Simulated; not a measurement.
Input for the program: R-wB97X-V/def2-TZVPPD on CH6Si (SMILES C[SiH3]) with ghost functions, monomers drawn apart or pushed together. Files ending in .json are basis or fitting sets from the Basis Set Exchange.

Input for the program:
```yaml
crystal:
  periodic: [false, false, false]
  atoms:
    - {symbol: C, position_ang: [-0.32950349, 2.03359243, 5.56754170]}
    - {symbol: Si, position_ang: [-0.05590619, 0.22885110, 5.99085205]}
    - {symbol: H, position_ang: [-0.53585295, 2.14620269, 4.50240494]}
    - {symbol: H, position_ang: [0.55307731, 2.62818202, 5.81044100]}
    - {symbol: H, position_ang: [-1.17482451, 2.43986296, 6.12592978]}
    - {symbol: H, position_ang: [-1.25062940, -0.58319660, 5.65622634]}
    - {symbol: H, position_ang: [0.22478139, 0.06629622, 7.43929196]}
    - {symbol: H, position_ang: [1.09912132, -0.32090437, 5.23805977]}
basis:
  gaussian:
    orbitals: def2-TZVPPD.json
    ghost_atoms:
      - {symbol: P, position_ang: [0.06673866, -0.76527591, 0.76708122]}
      - {symbol: H, position_ang: [1.47347285, -0.91807722, 0.68297513]}
      - {symbol: H, position_ang: [-0.14264101, -2.09257009, 1.21707153]}
      - {symbol: H, position_ang: [-0.14437647, -1.09368071, -0.59705184]}
hamiltonian:
  xc: {name: wB97X-V}
scf: {lower_state_search: off}
```

Problem. What total energy does the run end on?

Solution. -331.1730 hartree.

Problem. How many basis functions does it have, and what does it roughly cost on one machine?

Solution. 286 functions; very roughly 15 core-seconds.
